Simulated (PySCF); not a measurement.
Gas-phase reaction: 2 GeH2 + 2 GeHCl3 → 2 GeCl3 + Ge2H6

Energies from PySCF, thermal terms from the rigid-rotor harmonic-oscillator model, ideal gas at 1 bar. † marks an energy on the PBE0/def2-TZVP geometry and frequencies; other levels use their own. 6-31G* has spherical d functions here. Open shells (unrestricted): GeCl3 (multiplicity 2); the rest are closed-shell singlets. B3LYP is the form with VWN-RPA correlation. Ge: all electrons, no relativistic terms. GeH2, GeCl3: computed as isolated molecules; such fragments, hydroxides, amides, oligomers or adducts are transient or little studied in the gas. The harmonic model lacks anharmonicity and excited electronic states, which grow with temperature; levels with a mode under 35 cm⁻¹ are left out. Internal rotation in Ge2H6 is treated as a harmonic vibration of one conformer, which makes the entropy rough.

| level | ΔE electronic, kJ | ΔH°(298 K), kJ | ΔS°(298 K), J/K | ΔG°(1000 K), kJ |
|---|---|---|---|---|
| B3LYP/6-31G* | -141 | -126 | -124 | -6 |
| BLYP/def2-TZVP† | -141 | -126 | -128 | -2 |
| HF/6-31G* | -137 | -122 | -132 | 6 |
| M06-2X/def2-TZVP† | -139 | -124 | -128 | 0 |
| PBE/def2-SVP | -178 | -162 | -124 | -43 |
| PBE0/def2-QZVP† | -168 | -153 | -128 | -29 |
| PBE0/def2-SVP† | -168 | -152 | -128 | -28 |
| r2SCAN/def2-TZVP† | -194 | -178 | -128 | -54 |
| ωB97X-V/def2-TZVP† | -136 | -121 | -128 | 3 |
ΔH° is lowest at r2SCAN/def2-TZVP† and highest at ωB97X-V/def2-TZVP†. No reference value is set beside these.
